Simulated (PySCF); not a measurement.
Computed shifts of a molecule C₄H₄BrF, PBE0/pcSseg-1 run with PySCF, GIAO, gas phase, atoms alike by connectivity averaged where their shifts nearly agree, in ppm (number of nuclei): ¹³C: 205.1 (1), 139.8 (1), 126.8 (1), 32.6 (1). ¹⁹F: -150.1 (1). ¹H: 7.64 (1), 2.63 (3). References: ¹³C against TMS (σ = 186.3 ppm); ¹⁹F against CFCl3 (σ = 167.2 ppm); ¹H against TMS (σ = 31.56 ppm), references at their B3LYP-D3(BJ)/def2-TZVP geometries, non-relativistic (without spin–orbit terms, shifts of atoms bonded to Cl or Br come out too high). The structure is a stationary point at r2SCAN-D4/def2-SVP. One conformer was computed; it need not be the lowest.

Task: Pick the molecule that these values belong to.
A. CC(Br)=C=CF
B. C=C/C=C(\F)Br
C. C=C=C(F)CBr
D. C=C(F)/C=C\Br

Result: A, CC(Br)=C=CF
